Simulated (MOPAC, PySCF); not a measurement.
Protons, H atoms and electrons added to or taken from C=[SiH2]. All species are isolated molecules in the gas phase. Strings in code marks are SMILES.

Quantity: electronic energy of isomers of CH3Si (charge -1) relative to `C=[SiH-]`, in eV. Semi-empirical values (MOPAC) are differences of heats of formation. Levels without diffuse functions put anions too high.

Level 1: PBE0-D4/def2-TZVPD (PySCF)
Level 2: M06-2X/6-31G* // PBE0-D4/def2-TZVPD (PySCF)
Level 3: PBE/6-31G* // PBE0-D4/def2-TZVPD (PySCF)
Level 4: PM7 // PBE0-D4/def2-TZVPD (MOPAC)

```
species                                    level 2  level 3  level 4
-----------------------------------------  -------  -------  -------
`[CH-]=[SiH2]` (not the most acidic site)     1.76     1.62    0.240
```

**Question.** What does level 1 give for each?

**Answer.** 
- `[CH-]=[SiH2]` (not the most acidic site): 1.55
